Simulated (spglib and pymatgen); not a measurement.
```cif
data_Co2O12Sr4W2
_chemical_formula_sum 'Sr4 Co2 W2 O12'
_space_group_name_H-M_alt 'I4/m'
_space_group_IT_number 87
_space_group_name_Hall '-I 4'
_cell_length_a 5.59470
_cell_length_b 5.59470
_cell_length_c 8.26196
_cell_angle_alpha 90.000
_cell_angle_beta 90.000
_cell_angle_gamma 90.000
loop_
_atom_site_label
_atom_site_type_symbol
_atom_site_symmetry_multiplicity
_atom_site_Wyckoff_symbol
_atom_site_fract_x
_atom_site_fract_y
_atom_site_fract_z
_atom_site_occupancy
Sr1 Sr 4 d 0.00000 0.50000 0.25000 1
Co1 Co 2 b 0.00000 0.00000 0.50000 1
W1 W 2 a 0.00000 0.00000 0.00000 1
O1 O 4 e 0.00000 0.00000 0.23638 1
O2 O 8 h 0.28602 0.19978 0.00000 1
```

### Question
Treat the ions as point charges Sr +2, Co +2, W +6, O -2: what are the Madelung potentials and the lattice sum per formula unit?

### Answer
Ewald energy -388.47 eV per Sr2CoWO6 (-37482 kJ/mol). Potentials: Sr (4d) -19.70 V, Co (2b) -29.08 V, W (2a) -58.93 V, O (4e) 23.90 V, O (8h) 23.85 V (zero of potential: the cell average). This is the point-charge term alone, without repulsion, polarisation or covalency.

Structure: Materials Project mp-18771, relaxed with DFT. (spglib and pymatgen; tolerance 0.01 Å.)
